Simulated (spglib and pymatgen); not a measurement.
In₁₀(Pb₂S₇)₃ structure problem

Space group C2/m (No. 12); a = 27.999 Å, b = 3.914 Å, c = 15.940 Å, α = γ = 90.00°, β = 95.22°

```
atom  site  symmetry       x       y       z
----  ----  --------  ------  ------  ------
In      4i         m  0.3122  0.0000  0.5154
In      4i         m  0.2149  0.0000  0.6921
In      4i         m  0.2647  0.0000  0.1076
In      4i         m  0.0134  0.5000  0.1290
In      4i         m  0.4005  0.5000  0.0188
Pb      4i         m  0.0744  0.0000  0.7059
Pb      4i         m  0.0496  0.0000  0.4318
Pb      4i         m  0.1370  0.0000  0.2414
S       2a       2/m  0.0000  0.0000  0.0000
S       4i         m  0.0260  0.0000  0.2360
S       4i         m  0.3275  0.0000  0.2386
S       4i         m  0.2361  0.0000  0.4020
S       4i         m  0.4213  0.0000  0.1265
S       4i         m  0.1021  0.5000  0.0957
S       4i         m  0.1181  0.5000  0.3674
S       4i         m  0.4650  0.0000  0.4070
S       4i         m  0.3045  0.5000  0.0239
S       4i         m  0.2188  0.5000  0.1878
S       4i         m  0.1506  0.0000  0.5649
```

Primitive lattice vectors (Å):
```
13.9996  -1.9570   0.0000
13.9996   1.9570   0.0000
-1.4490   0.0000  15.8739
```

Problem. Compute the reciprocal basis b1, b2, b3 (a_i·b_j = 2π δ_ij).

Solution. rows in 1/Å:
```
 0.2244  -1.6053   0.0205
 0.2244   1.6053   0.0205
 0.0000   0.0000   0.3958
```

Zone volume 0.2852 Å⁻³.

Problem. Reduce the Γ-centred 10×10×2 Monkhorst–Pack mesh by symmetry and time reversal: how many points are left?

Solution. 62 of 200.

Structure: Materials Project mp-1203419, relaxed with DFT. Worked out with spglib and pymatgen to 0.01 Å.
